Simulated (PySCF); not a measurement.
Gas-phase reaction: 2 WF6 + 3 O2 = 2 WO3 + 6 F2

Energies from PySCF (xtb for GFN2), thermal terms from the rigid-rotor harmonic-oscillator model, ideal gas at 1 bar. † marks an energy on the PBE0/def2-TZVP geometry and frequencies; other levels use their own. MP2 freezes the core. Open shells (unrestricted): O2 (multiplicity 3); the rest are closed-shell singlets. GFN2 has no spin-polarisation term. B3LYP is the form with VWN-RPA correlation. W: scalar-relativistic def2 core potential, no spin-orbit coupling. MP2 isn't extrapolated to the basis-set limit.

| level | ΔH°(298 K), kJ |
|---|---|
| B3LYP/def2-TZVP† | (withheld) |
| BLYP/def2-TZVP† | 2791 |
| GFN2-xTB | 3235 |
| HF/def2-TZVP† | (withheld) |
| M06-2X/def2-TZVP† | 3007 |
| MP2/def2-SVP† | 2839 |
| PBE/def2-TZVP† | (withheld) |
| PBE0/def2-QZVP† | 3018 |
| PBE0/def2-SVP† | (withheld) |
| LDA/def2-TZVP† | 3022 |
| ωB97M-V/def2-TZVP† | 3000 |

Complete the blanks.


- B3LYP/def2-TZVP†, ΔH°(298 K), kJ: 2937
- HF/def2-TZVP†, ΔH°(298 K), kJ: 3492
- PBE/def2-TZVP†, ΔH°(298 K), kJ: 2830
- PBE0/def2-SVP†, ΔH°(298 K), kJ: 3070
